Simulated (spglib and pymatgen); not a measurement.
Space group Cmcm (No. 63); a = 3.2019 Å, b = 9.8339 Å, c = 4.0349 Å, α = β = γ = 90.00°

```csv
atom,site,symmetry,x,y,z
Hf,4c,m2m,0.0000,0.1390,0.7500
Ni,4c,m2m,0.0000,0.5842,0.2500
```

Q: Generate every atomic position in the conventional cell.

A: 8 atoms, in fractional coordinates:

| atom | x | y | z |
|---|---|---|---|
| Hf | 0.0000 | 0.1390 | 0.7500 |
| Hf | 0.0000 | 0.8610 | 0.2500 |
| Hf | 0.5000 | 0.3610 | 0.2500 |
| Hf | 0.5000 | 0.6390 | 0.7500 |
| Ni | 0.0000 | 0.4158 | 0.7500 |
| Ni | 0.0000 | 0.5842 | 0.2500 |
| Ni | 0.5000 | 0.0842 | 0.2500 |
| Ni | 0.5000 | 0.9158 | 0.7500 |

Coordinates from mp-1018056 of the Materials Project (computed, not measured). By spglib and pymatgen, symprec 0.01 Å.
